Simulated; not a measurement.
Unnamed-code run on CdS (P1, 2 atoms in the cell): self-consistent single point.

Method of the run: PBE (plane waves, PAW; the unnamed code).

The change in words: lattice scaled by 0.98. Reference geometry:
```yaml
crystal:
  lattice:
    - [0.00000, 2.94295, 2.94295]
    - [2.94295, 0.00000, 2.94295]
    - [2.94295, 2.94295, 0.00000]
  atoms:
    - { symbol: Cd, position: [0.99446, 0.00244, 0.99792] }
    - { symbol: S, position: [0.25554, 0.24756, 0.25208] }
```

Reference input (self-consistent single point, DFT, PBE, plane waves, default PAW files): basis.ecutwfc = 420 eV; kpoints.mp_grid.grid = 7 7 7; hamiltonian.xc = pbe; hamiltonian.pseudopotentials = {kind: paw} (the program's default PAW files); scf.occupations.method = fermi_dirac; scf.occupations.width = 0.05 eV. This run's input differs from it in these lines:

```diff
@@ -3,5 +3,5 @@
   lattice:
-    - [0.000000, 2.942955, 2.942955]
-    - [2.942955, 0.000000, 2.942955]
-    - [2.942955, 2.942955, 0.000000]
+    - [0.000000, 2.884096, 2.884096]
+    - [2.884096, 0.000000, 2.884096]
+    - [2.884096, 2.884096, 0.000000]
   atoms:
```

Log, with long lists cut:

```
SCF iter   1: F=—  HF=-9157.759182 eV  |F-HF|=—  |Δ(HF+E_count)|=         —  Δρ=5.94e-4  dr2=1.74e-4  ethr=1.77e-3  ⟨swp⟩=5.5  Hψ=14656  notcnv=0
all-band conjugate gradients solve this SCF's bands
preconditioner: auto → none
SCF iter   2: F=—  HF=-9157.759842 eV  |F-HF|=—  |Δ(HF+E_count)|=   6.59e-4  Δρ=3.23e-4  dr2=2.91e-5  ethr=6.71e-7  ⟨swp⟩=2.6  Hψ=6660  notcnv=0
SCF iter   3: F=—  HF=-9157.759861 eV  |F-HF|=—  |Δ(HF+E_count)|=   1.88e-5  Δρ=1.16e-4  dr2=2.99e-6  ethr=1.12e-7  ⟨swp⟩=2.4  Hψ=5182  notcnv=0
SCF iter   4: F=—  HF=-9157.759882 eV  |F-HF|=—  |Δ(HF+E_count)|=   2.17e-5  Δρ=3.12e-5  dr2=2.47e-7  ethr=1.15e-8  ⟨swp⟩=2.0  Hψ=4472  notcnv=0
iter 5 did not close the SCF: its close was put off for the readings that it lacked (scf_convergence_deferred on its scf_iter line)
SCF iter   5: F=-9157.759884 eV  HF=-9157.759884 eV  |F-HF|=5.75e-8  |Δ(HF+E_count)|=   1.74e-6  Δρ=7.69e-6  dr2=3.70e-8  ethr=9.52e-10  ⟨swp⟩=2.0  Hψ=4472  notcnv=0
SCF iter   6: F=-9157.759884 eV  HF=-9157.759884 eV  |F-HF|=2.24e-9  |Δ(HF+E_count)|=   7.24e-8  Δρ=3.55e-6  dr2=3.80e-9  ethr=1.42e-10  ⟨swp⟩=2.0  Hψ=9702  notcnv=0
SCF 1 converged in 6 iterations: F = -9157.759884 eV  dr2 = 3.80e-9
Free energy (F): -9157.759884 eV
Internal energy: -9157.759884 eV  (E = F + TS)
E sigma→0 (E₀):  -9157.759884 eV
Entropy (-TS):   -0.000000 eV (-0.000 meV/atom)
Fermi energy:    8.036758 eV
--- Forces (eV/Å), atoms counted from 1 ---
  atom   1  Cd    -0.02985475     0.25316332     0.10539606
  atom   2  S      0.02985441    -0.25315908    -0.10539437
--- Stress (GPa, compression-positive) ---
        5.324777      -0.504179      -1.222956
       -0.504179       5.249001       0.115623
       -1.222956       0.115623       5.312312
  P = ⅓ Tr σ = 5.2954 GPa (52.954 kbar)
  The stress holds the Pulay correction. Without it, at fixed plane waves, as pw.x and ABINIT print it: P = 5.2570 GPa
```

The run converged in 6 iterations. Against the reference run the free energy rises by 29.4 meV/atom, the pressure goes from 1.21 to 5.30 GPa, the largest force goes from 0.227 to 0.276 eV/Å and the gap on the mesh goes from 1.075 to 1.211 eV.

The starting cell comes from a database of computed structures (which also holds hypothetical and non-ambient phases and stackings), without a prior relaxation at this level. Its atoms were displaced at random from the sites of space group no. 216. For this run, on top of that: lattice scaled by 0.98. With a pressure of about 5 GPa the cell is away from its equilibrium volume at this level. The unnamed code's pressure includes its estimate of the finite-basis (Pulay) stress.

Keys are those of the unnamed code.
